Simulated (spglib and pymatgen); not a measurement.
Here is the system:

```
CELL_PARAMETERS angstrom
      3.17264     1.83172    10.27974
     -3.17264     1.83172    10.27974
      0.00000    -3.66345    10.27974
ATOMIC_POSITIONS crystal
  Cs 0.28152 0.28152 0.28152
  Cs 0.71848 0.71848 0.71848
  Cs 0.12802 0.12802 0.12802
  Cs 0.87198 0.87198 0.87198
  Na 0.59698 0.59698 0.59698
  Na 0.40302 0.40302 0.40302
  Ga 0.00000 0.00000 0.00000
  Ga 0.50000 0.50000 0.50000
  F  0.25512 0.81854 0.81854
  F  0.74488 0.18146 0.18146
  F  0.81854 0.25512 0.81854
  F  0.18146 0.74488 0.18146
  F  0.81854 0.81854 0.25512
  F  0.18146 0.18146 0.74488
  F  0.18013 0.60338 0.60339
  F  0.81987 0.39661 0.39661
  F  0.60338 0.18013 0.60339
  F  0.39661 0.81987 0.39661
  F  0.60338 0.60339 0.18013
  F  0.39661 0.39661 0.81987
```

### Question
What is the symmetry of this crystal? Give space group, standard cell and sites.

### Answer
Trigonal, point group -3m, Pearson symbol hR20; the primitive cell holds 20 atoms. Sites, in one of the equivalent choices of origin:

Space group R-3m, hexagonal axes (No. 166); a = b = 6.345 Å, c = 30.839 Å, α = β = 90.00°, γ = 120.00°

| atom | site | symmetry | x | y | z |
|---|---|---|---|---|---|
| Cs | 6c | 3m | 0.0000 | 0.0000 | 0.2815 |
| Cs | 6c | 3m | 0.0000 | 0.0000 | 0.1280 |
| Na | 6c | 3m | 0.0000 | 0.0000 | 0.4030 |
| Ga | 3a | -3m | 0.0000 | 0.0000 | 0.0000 |
| Ga | 3b | -3m | 0.0000 | 0.0000 | 0.5000 |
| F | 18h | .m | 0.1455 | 0.2911 | 0.0359 |
| F | 18h | .m | 0.0512 | 0.5256 | 0.1290 |

Coordinates from mp-6163 of the Materials Project (computed, not measured). By spglib and pymatgen, symprec 0.01 Å.
